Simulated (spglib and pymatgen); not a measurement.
The cell below is in an arbitrary setting: basis, origin, orientation and order of atoms are not standard.

```xyz
16
Lattice="7.0594 0.0000 -6.7949 -3.4303 5.8787 0.0000 -0.1987 0.0000 6.7949" Properties=species:S:1:pos:R:3 pbc="T T T"
Ba     4.1018     1.3061    -2.6987
Ba     0.5722     5.4752     0.6988
Ba     0.5652     1.3061    -0.6690
Ba    -2.9644     5.4752     2.7284
Fe    -2.2556     3.9366     6.1218
Fe     1.2740     2.8446     2.7243
Fe     3.1943     2.8446     0.7029
Fe    -0.3354     3.9366     4.1003
Li     2.3335     4.0608    -1.6838
Li    -1.1961     2.7205     1.7136
N      2.2342     1.6657     1.7136
N      1.4208     4.5951    -3.4131
N      4.7518     2.1862    -0.0157
N     -0.2834     2.1862     3.4429
N      3.2463     4.5951     0.0455
N     -1.0968     5.1156    -1.6838
```

Find the space group, the conventional cell and the occupied Wyckoff positions.

Monoclinic, point group 2/m, Pearson symbol mS32; the primitive cell holds 16 atoms. Sites, in one of the equivalent choices of origin:

Space group C2/c (No. 15); a = 6.8607 Å, b = 11.7573 Å, c = 6.7978 Å, α = 90.00°, β = 91.67°, γ = 90.00°

| atom | site | symmetry | x | y | z |
|---|---|---|---|---|---|
| Ba | 8f | 1 | 0.2466 | 0.0727 | 0.3993 |
| Li | 4e | 2 | 0.0000 | 0.1930 | 0.7500 |
| Fe | 8f | 1 | 0.1356 | 0.2964 | 0.1012 |
| N | 4e | 2 | 0.0000 | 0.3967 | 0.2500 |
| N | 8f | 1 | 0.1404 | 0.1476 | 0.0045 |

Coordinates from mp-8924 of the Materials Project (computed, not measured). (spglib and pymatgen; tolerance 0.01 Å.)
